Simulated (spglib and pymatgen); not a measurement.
Total pair distribution g(r) of the ideal crystal, all pairs weighted alike, broadened by a Gaussian of σ = 0.08 Å:

```tsv
r (Å)	g(r)
1.9	0.00
2.0	0.04
2.1	0.76
2.2	2.79
2.3	2.99
2.4	4.49
2.5	4.03
2.6	0.82
2.7	0.03
2.8	0.00
2.9	0.01
3.0	0.20
3.1	1.11
3.2	1.32
3.3	0.33
3.4	0.02
3.5	0.01
3.6	0.10
3.7	0.46
3.8	0.58
3.9	1.75
4.0	3.72
4.1	1.74
4.2	0.37
4.3	1.22
4.4	1.90
4.5	1.06
4.6	0.23
4.7	0.06
4.8	0.59
4.9	1.81
5.0	2.30
5.1	1.77
5.2	0.60
5.3	0.05
5.4	0.00
5.5	0.00
5.6	0.02
5.7	0.40
5.8	1.63
5.9	2.01
6.0	1.89
```

Question: Pick the candidate that matches the pair distribution.
(A) SiRu2, Pnma (No. 62), a = 5.2735 Å, b = 4.0101 Å, c = 7.3978 Å, α = β = γ = 90.00°
(B) SiRu, Pm-3m (No. 221), a = b = c = 2.9161 Å, α = β = γ = 90.00°
(C) Be3Ru, I4/mmm (No. 139), a = b = 3.1651 Å, c = 7.4973 Å, α = β = γ = 90.00°
(D) Si3Ru5, Pbam (No. 55), a = 5.2466 Å, b = 9.7820 Å, c = 4.0225 Å, α = β = γ = 90.00°

Answer: C, Be3Ru, I4/mmm (No. 139), a = b = 3.1651 Å, c = 7.4973 Å, α = β = γ = 90.00°

Other candidates: SiRu, DFT-relaxed, Materials Project mp-381; Si3Ru5, DFT-relaxed, Materials Project mp-1105935; SiRu2, DFT-relaxed, Materials Project mp-10025.

Coordinates from mp-865562 of the Materials Project (computed, not measured). (spglib and pymatgen; tolerance 0.01 Å.)
